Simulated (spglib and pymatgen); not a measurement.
Film: BiIrS, P2₁3 (No. 198), a = b = c = 6.2191 Å, α = β = γ = 90.00°.

Substrate: GaN, P6₃mc (No. 186), a = b = 3.1889 Å, c = 5.1924 Å, α = β = 90.00°, γ = 120.00°; face (110).

### Question
How well do low-index faces of BiIrS match GaN (110)? Give a small common cell within about 3 % in length and 1 % in angle.

### Answer
One answer among several that fit: lattice matching after Zur and McGill, cells up to 250 Å², about 3 % in length and 1 % in angle, strain as put on the film; geometry alone, chemistry at the interface ignored.

```json
[
 {"film face": "(001)", "film meshes": "none", "substrate meshes": "–", "area (Å²)": "–", "side 1 (Å)": "–", "side 2 (Å)": "–", "angle (°)": "–", "strain 1 (%)": "–", "strain 2 (%)": "–"},
 {"film face": "(110)", "film meshes": "3", "substrate meshes": "6", "area (Å²)": "172.1", "side 1 (Å)": "11.05", "side 2 (Å)": "15.58", "angle (°)": "90.0", "strain 1 (%)": "+2.6", "strain 2 (%)": "+2.3"},
 {"film face": "(111)", "film meshes": "none", "substrate meshes": "–", "area (Å²)": "–", "side 1 (Å)": "–", "side 2 (Å)": "–", "angle (°)": "–", "strain 1 (%)": "–", "strain 2 (%)": "–"},
 {"film face": "(211)", "film meshes": "none", "substrate meshes": "–", "area (Å²)": "–", "side 1 (Å)": "–", "side 2 (Å)": "–", "angle (°)": "–", "strain 1 (%)": "–", "strain 2 (%)": "–"}
]
```

GaN: Structure: Materials Project mp-804, relaxed with DFT.

Coordinates from mp-1102836 of the Materials Project (computed, not measured). Analysis: spglib and pymatgen, 0.01 Å.
